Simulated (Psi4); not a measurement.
Psi4 input (wB97X-D/6-31G*):

```
memory 1500 MB

molecule {
1 1
B    -0.00000000   -0.00000000   -0.81583074
N     0.00000000    0.00000000    0.38359459
H     0.00000000    0.00000000    1.39399155
symmetry c1
no_reorient
no_com
}

set {
  basis 6-31G*
  reference rks
  scf_type pk
  dft_radial_points 99
  dft_spherical_points 590
  e_convergence 1e-8
  d_convergence 1e-7
  maxiter 150
}

e = energy('wb97x-d')
print_out(f'\nFINAL {e:.10f} DIPOLE {variable("CURRENT DIPOLE")[0]:.6f} {variable("CURRENT DIPOLE")[1]:.6f} {variable("CURRENT DIPOLE")[2]:.6f}\n')
```

Output:

```
   => Loading Basis Set <=

    Name: 6-31G*
    Role: ORBITAL
    Keyword: BASIS
    atoms 1 entry B          line    94 file 6-31gs.gbs
    atoms 2 entry N          line   128 file 6-31gs.gbs
    atoms 3 entry H          line    44 file 6-31gs.gbs

   => WB97X-D: Empirical Dispersion <=

    Chai and Head-Gordon Dispersion Correction
    Chai, J.-D.; Head-Gordon, M. (2010), J. Chem. Phys., 132: 6615-6620

        s6 =       1.000000

         ---------------------------------------------------------
                                   SCF
               by Justin Turney, Rob Parrish, Andy Simmonett
                          and Daniel G. A. Smith
                              RKS Reference
         ---------------------------------------------------------

  ==> Geometry <==

    Molecular point group: c1
    Full point group: C_inf_v

    Geometry (in Angstrom), charge = 1, multiplicity = 1:

       Center              X                  Y                   Z               Mass
    ------------   -----------------  -----------------  -----------------  -----------------
         B            0.000000000000     0.000000000000    -0.815830740000    11.009305360000
         N            0.000000000000     0.000000000000     0.383594590000    14.003074004430
         H            0.000000000000     0.000000000000     1.393991550000     1.007825032230

  Running in c1 symmetry.

  Rotational constants: A = ************  B =      1.48572  C =      1.48572 [cm^-1]
  Rotational constants: A = ************  B =  44540.64151  C =  44540.64151 [MHz]
  Nuclear repulsion =   20.305183945663515

  Charge       = 1
  Multiplicity = 1
  Electrons    = 12
  Nalpha       = 6
  Nbeta        = 6

  ==> Algorithm <==

  SCF Algorithm Type is PK.
  DIIS enabled.
  MOM disabled.
  Fractional occupation disabled.
  Guess Type is SAD.
  Energy threshold   = 1.00e-08
  Density threshold  = 1.00e-07
  Integral threshold = 1.00e-12

  ==> Primary Basis <==

  Basis Set: 6-31G*
    Blend: 6-31G*
    Number of shells: 14
    Number of basis functions: 32
    Number of Cartesian functions: 32
    Spherical Harmonics?: false
    Max angular momentum: 2

  ==> DFT Potential <==

   => LibXC <=

    Version 7.1.2
    S. Lehtola, C. Steigemann, M. J. T. Oliveira, and M. A. L. Marques,  SoftwareX 7, 1–5 (2018) (10.1016/j.softx.2017.11.002)

   => Composite Functional: WB97X-D <=

    wB97X-D Hyb-GGA Exchange-Correlation Functional

    J.-D. Chai and M. Head-Gordon,  Phys. Chem. Chem. Phys. 10, 6615–6620 (2008) (10.1039/B810189B)

    Deriv               =              1
    GGA                 =           TRUE
    Meta                =          FALSE

    Exchange Hybrid     =           TRUE
    MP2 Hybrid          =          FALSE

   => Exchange-Correlation Functionals <=

    1.0000   wB97X-D range-separated functional

   => Exact (HF) Exchange <=

    0.7780            HF,LR [omega = 0.2000]
    0.2220               HF

   => LibXC Density Thresholds  <==

    XC_HYB_GGA_XC_WB97X_D:  1.00E-14

   => Molecular Quadrature <=

    Radial Scheme          =       TREUTLER
    Pruning Scheme         =           NONE
    Nuclear Scheme         =       TREUTLER

    Blocking Scheme        =         OCTREE
    BS radius alpha        =              1
    Pruning alpha          =              1
    Radial Points          =             99
    Spherical Points       =            590
    Total Points           =         166145
    Total Blocks           =           1283
    Max Points             =            256
    Max Functions          =             32
    Weights Tolerance      =       1.00E-15

  ==> Integral Setup <==

  Using in-core PK algorithm.
   Calculation information:
      Number of atoms:                   3
      Number of AO shells:              14
      Number of primitives:             34
      Number of atomic orbitals:        32
      Number of basis functions:        32

      Integral cutoff                 1.00e-12
      Number of threads:                 1

  Performing in-core PK
  Using 418968 doubles for integral storage.
  We computed 5565 shell quartets total.
  Whereas there are 5565 unique shell quartets.

  Computing range-separated integrals for PK
  We computed 5565 wK shell quartets total.
  Whereas there are 5565 wK unique shell quartets.

  ==> DiskJK: Disk-Based J/K Matrices <==

    J tasked:                  Yes
    K tasked:                  Yes
    wK tasked:                 Yes
    Omega:               2.000E-01
    Schwarz Cutoff:          1E-12


  Cached 100.0% of DFT collocation blocks in 0.148 [GiB].

  Minimum eigenvalue in the overlap matrix is 9.7736578385E-03.
  Reciprocal condition number of the overlap matrix is 1.7033083949E-03.
    Using symmetric orthogonalization.

  ==> Pre-Iterations <==

  SCF Guess: Superposition of Atomic Densities via on-the-fly atomic UHF (no occupation information).

   -------------------------
    Irrep   Nso     Nmo
   -------------------------
     A         32      32
   -------------------------
    Total      32      32
   -------------------------

  ==> Iterations <==

                        Total Energy        Delta E     RMS |[F,P]|

   @RKS iter SAD:   -79.42391548802885   -7.94239e+01   0.00000e+00
   @RKS iter   1:   -79.42486516393680   -9.49676e-04   2.14445e-02 DIIS/ADIIS
   @RKS iter   2:   -79.14650028487468    2.78365e-01   3.22373e-02 DIIS/ADIIS
   @RKS iter   3:   -79.65167260359853   -5.05172e-01   1.56659e-03 DIIS/ADIIS
   @RKS iter   4:   -79.65291347406212   -1.24087e-03   6.21200e-04 DIIS/ADIIS
   @RKS iter   5:   -79.65307319080459   -1.59717e-04   1.46189e-04 DIIS/ADIIS
   @RKS iter   6:   -79.65308277152425   -9.58072e-06   2.00331e-05 DIIS
   @RKS iter   7:   -79.65308302616839   -2.54644e-07   2.13571e-06 DIIS
   @RKS iter   8:   -79.65308303537824   -9.20986e-09   5.34501e-07 DIIS
   @RKS iter   9:   -79.65308303610939   -7.31148e-10   3.85558e-08 DIIS
  Energy and wave function converged.

  ==> Post-Iterations <==

   Electrons on quadrature grid:
      Ntotal   =   12.0000000139 ; deviation = 1.389e-08

    Orbital Energies [Eh]
    ---------------------

    Doubly Occupied:

       1A    -14.766251     2A     -7.337355     3A     -1.238937
       4A     -0.938638     5A     -0.701452     6A     -0.701452

    Virtual:

       7A     -0.428807     8A     -0.180279     9A     -0.180279
      10A     -0.021651    11A      0.049741    12A      0.217017
      13A      0.217017    14A      0.246328    15A      0.424745
      16A      0.589500    17A      0.589500    18A      0.722472
      19A      0.965281    20A      0.965281    21A      0.986761
      22A      1.078513    23A      1.078513    24A      1.271083
      25A      1.624215    26A      1.624216    27A      1.856606
      28A      2.099603    29A      2.099603    30A      2.781063
      31A      3.186321    32A      3.752831

    Final Occupation by Irrep:
              A
    DOCC [     6 ]
    NA   [     6 ]
    NB   [     6 ]

  @RKS Final Energy:   -79.65308303610939

   => Energetics <=

    Nuclear Repulsion Energy =             20.3051839456635150
    One-Electron Energy =                -143.3471731877245645
    Two-Electron Energy =                  50.9963878654649463
    DFT Exchange-Correlation Energy =      -7.6073953562606791
    Empirical Dispersion Energy =          -0.0000863032526206
    VV10 Nonlocal Energy =                  0.0000000000000000
    Total Energy =                        -79.6530830361093933

Computation Completed

Properties will be evaluated at   0.000000,   0.000000,   0.000000 [a0]

Properties computed using the SCF density matrix

 Multipole Moments:

 ------------------------------------------------------------------------------------
     Multipole            Electronic (a.u.)      Nuclear  (a.u.)        Total (a.u.)
 ------------------------------------------------------------------------------------

 L = 1.  Multiply by 2.5417464519 to convert [e a0] to [Debye]
 Dipole X            :         -0.0000000            0.0000000           -0.0000000
 Dipole Y            :          0.0000000            0.0000000            0.0000000
 Dipole Z            :         -1.3577553           -0.0000000           -1.3577553
 Magnitude           :                                                    1.3577553

 ------------------------------------------------------------------------------------

FINAL -79.6530830361 DIPOLE -0.000000 0.000000 -1.357755

*** Psi4 exiting successfully. Buy a developer a beer!
```

The dipole moment of an ion depends on the origin.
